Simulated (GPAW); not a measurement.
# Magnetic state of NdO2 from several starts, part 2 of 2

Aim: find out whether NdO2 carries moments, and which collinear order costs least.

GPAW 26.7.0; PBE with U = 3.6 eV on Nd f; plane waves with GPAW's PAW setups, scalar-relativistic.

So far. Step 2 (Run 1 (ferro +)): After 21 cycles the largest moment stands at 2.79 μB. Step 3 (Start 2: antiferro q=(0,1/2,1/2) +-): The skewed cell forces a large grid; a reduced cell would run far faster.

### Step 4. Start 3: antiferro q=(0,0,1/2) +-

Reversing part of the moments tests the sign of the couplings between them.

This order needs a doubled cell of 6 atoms. Its mesh is chosen so that both cells sample the same points.

Input file order3.py:

```python
import json
import numpy as np
from ase import Atoms
from ase.parallel import paropen, parprint
from gpaw import GPAW

atoms = Atoms(['Nd', 'Nd', 'O', 'O', 'O', 'O'],
    cell=[[0.0, 2.838424, 2.838424],
         [2.838424, 0.0, 2.838424],
         [5.676848, 5.676848, 0.0]],
    scaled_positions=[[0.0, 0.0, 0.0],
         [0.0, 0.0, 0.5],
         [0.25, 0.25, 0.125],
         [0.25, 0.25, 0.625],
         [0.75, 0.75, 0.375],
         [0.75, 0.75, 0.875]],
    pbc=True,
    magmoms=[3.0, -3.0, 0.0, 0.0, 0.0, 0.0])
atoms.calc = GPAW(mode={'name': 'pw', 'ecut': 700},
    xc='PBE',
    kpts={'size': (6, 6, 3), 'gamma': True},
    occupations={'name': 'fermi-dirac', 'width': 0.02},
    convergence={'density': 1e-05, 'energy': 1e-05},
    maxiter=200,
    setups={'Nd': ':f,3.6'},
    symmetry={'tolerance': 1e-4},
    txt='order3.txt')
e = atoms.get_potential_energy(force_consistent=True)
res = {'free_energy': e, 'energy_sigma0': atoms.get_potential_energy(), 'fermi_energy': atoms.calc.get_fermi_level()}
res['moments'] = atoms.get_magnetic_moments().tolist()
res['total'] = atoms.get_magnetic_moment()
parprint('site moments (muB):', np.round(res['moments'], 3))
parprint(f"total moment: {res['total']:.3f} muB")
parprint(f'free energy: {e:.6f} eV')
atoms.calc.write('order3.gpw')
with paropen('results.json', 'w') as f:
    json.dump(res, f)
```

Started as:

```sh
$ OMP_NUM_THREADS=1 python3 order3.py > order3.log
```

Numbers of over 12 decimals in the logs are rounded to 6 here.

Output:

```text
Input parameters:
  mode=PW(ecut=700),
  convergence={'density': 1e-05, 'energy': 1e-05},
  kpts=MonkhorstPack(size=(6, 6, 3), gamma=True),
  maxiter=200,
  occupations=Occupations(name='fermi-dirac', width=0.02),
  setups={'Nd': ':f,3.6'},
  symmetry=Symmetry(tolerance=0.0001),
  xc=XC(name='PBE')

Diagonalizing LCAO Hamiltonian
Converting LCAO to pw mode

                             O
                    O

                    O

           O
                Nd
       Nd

Atoms  # Å, Bohr magnetons
|   | symbol |        x |        y |        z |    initial magnetic moments |
[...]
[... 55 iterations left out ...]
|iter:  66|     539s |  -45.883856 | -4.40 | -3.27 |  +1.0191|
|iter:  67|     548s |  -45.884982 | -3.72 | -2.80 |  +0.9943|
|iter:  68|     556s |  -45.883850 | -3.90 | -2.78 |  +0.9846|
|iter:  69|     564s |  -45.883856 | -5.14 | -3.53 |  +0.9865|
|iter:  70|     573s |  -45.883968c| -6.01 | -3.45 |  +0.9852|
|iter:  71|     581s |  -45.884132c| -5.76 | -3.72 |  +0.9849|
|iter:  72|     589s |  -45.884263c| -5.60 | -4.23 |  +0.9870|
|iter:  73|     598s |  -45.884328c| -5.56 | -4.27 |  +0.9895|
|iter:  74|     606s |  -45.884331c| -6.54 | -4.14 |  +0.9895|
|iter:  75|     614s |  -45.884331c| -7.11 | -4.42 |  +0.9892|
```

The job ended after 11 min (1 MPI rank of Intel Xeon 6975P-C (Granite Rapids), shared host; peak memory 0.43 GiB).

The run was cut off at its time limit.

It was cut off while still iterating. More time helps where the residual falls; where it has stalled, the mixing must change.

### Step 5. Order 4, typed as no spin polarisation

A run without seeds gives the energy of the state without moments.

Input file nospin.py:

```python
import json
import numpy as np
from ase import Atoms
from ase.parallel import paropen, parprint
from gpaw import GPAW

atoms = Atoms(['Nd', 'O', 'O'],
    cell=[[0.0, 2.838424, 2.838424],
         [2.838424, 0.0, 2.838424],
         [2.838424, 2.838424, 0.0]],
    scaled_positions=[[0.0, 0.0, 0.0],
         [0.25, 0.25, 0.25],
         [0.75, 0.75, 0.75]],
    pbc=True)
atoms.calc = GPAW(mode={'name': 'pw', 'ecut': 700},
    xc='PBE',
    kpts={'size': (6, 6, 6), 'gamma': True},
    occupations={'name': 'fermi-dirac', 'width': 0.02},
    convergence={'density': 1e-05, 'energy': 1e-05},
    maxiter=200,
    setups={'Nd': ':f,3.6'},
    symmetry={'tolerance': 1e-4},
    txt='nospin.txt')
e = atoms.get_potential_energy(force_consistent=True)
res = {'free_energy': e, 'energy_sigma0': atoms.get_potential_energy(), 'fermi_energy': atoms.calc.get_fermi_level()}
parprint(f'free energy: {e:.6f} eV')
atoms.calc.write('nospin.gpw')
with paropen('results.json', 'w') as f:
    json.dump(res, f)
```

Started as:

```sh
$ OMP_NUM_THREADS=1 python3 nospin.py > nospin.log
```

Output:

```text
free energy: -19.830848 eV

--- nospin.txt ---
Input parameters:
  mode=PW(ecut=700),
  convergence={'density': 1e-05, 'energy': 1e-05},
  kpts=MonkhorstPack(size=(6, 6, 6), gamma=True),
  maxiter=200,
  occupations=Occupations(name='fermi-dirac', width=0.02),
  setups={'Nd': ':f,3.6'},
  symmetry=Symmetry(tolerance=0.0001),
  xc=XC(name='PBE')

Diagonalizing LCAO Hamiltonian
Converting LCAO to pw mode

[...]
|          0 |       -29.573 |     2.000 |
|        ... |               |           |
|          4 |        -9.837 |     2.000 |
|          5 |        -8.766 |     2.000 |
|          6 |         3.252 |     2.000 |
|          7 |         3.252 |     2.000 |
[...]
|         16 |         8.211 |     0.000 |
|         17 |         8.211 |     0.000 |
|         18 |         8.211 |     0.000 |
|         19 |        12.152 |     0.000 |

No gap
No difference between direct/indirect transitions


[key lines of the parts left out:]
Free energy:     -19.830848
Converged in 19 steps
dipole moment: (-35.821208, -35.821208, -35.821208)  # |e|*Ang
Fermi level: 7.095
```

Elapsed: 14 s, on 1 MPI rank; peak memory 0.19 GiB.

Read from the output:

```yaml
final_state: non-magnetic (no spin polarisation)
```

It lies 3239 meV a seeded atom over the first start.

### Step 6. Energies of the orders

These are free energies at a smearing of 0.02 eV, so its entropy term is in the differences. They are divided by the number of seeded atoms, so that cells of unlike size compare. Wavevectors q in the names are fractions of the reciprocal vectors of the first run's cell.

Orders:

```
               start    final state  typed order kept  energy over the lowest (meV a seeded atom)  largest site moment (μB)  net moment (μB a primitive cell)  mesh matched  CPU time (s)
             ferro +  ferromagnetic               yes                                           0                      2.79                                 2           yes         29.59
no spin polarisation   non-magnetic                 -                                        3239                         0                                 0           yes          13.6
```

### Step 7. Outcome

| Item | Value |
| --- | --- |
| lower run | with moments |
| largest site moment | 2.79 μB |
| next state | non-magnetic, 3239 meV a seeded atom higher |
| run without spin seeds, over the lowest | 3239 meV a seeded atom |

No opposed order could be compared. The parallel start holds moments up to 2.79 μB. 2 starts gave no converged result and are missing from the ranking; a lower order may hide there. Under a U a spinless open shell is left with part-filled orbitals, which the U penalises, so its energy is no clean measure of what the moments gain. No antiferromagnetic order was obtained, so the session says nothing on how the moments order. Open f shells have many stationary orbital fillings, so the state need not be the lowest, and spin-only moments miss the orbital part.

[Logs and program files are shortened in this print: banners, set-up blocks, solver, clock and traceback lines can be left out without a mark of their own.]

[Logs are printed without paths, hosts, clocks, repeated set-up lines and the standing remarks that a program may print on its own settings, such as how far it seeks lower states.]

[Hosts, paths, dates, database ids (printed as entryN), source tags and the programs' standing remarks are cut or masked in the printed files.]

[Where a cell is said to come from a database of computed structures, the database is the Materials Project.]
